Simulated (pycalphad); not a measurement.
# Phase fractions of Y-13.45Mg (at.%)

Source of the numbers: pycalphad with the COST 507 light-alloy database (1999); pressure 1 atm. No gas phase is included, though pure Mg would boil below 1377 °C. These are 1990s assessments: newer ones move some temperatures and phases. Amounts are mole fractions of atoms. Diffusion is slow at the low end, where real alloys seldom reach equilibrium.

```csv
T (°C),LIQUID,BCC_A2,HCP_A3,MGY_GAMMA
1377,0.687,0.313,-,-
1297,0.040,0.960,-,-
1217,-,0.548,0.452,-
1137,-,0.191,0.809,-
1057,-,0.003,0.997,-
737,-,-,1.000,-
657,-,-,0.923,0.077
577,-,-,0.858,0.142
497,-,-,0.813,0.187
417,-,-,0.780,0.220
337,-,-,0.758,0.242
257,-,-,0.744,0.256
177,-,-,0.736,0.264
97,-,-,0.732,0.268
```

Database names, with the compositions (at.%) that they take in these runs: MGY_GAMMA: Y 50 Mg 50. BCC_A2 is bcc; HCP_A3 is hcp.
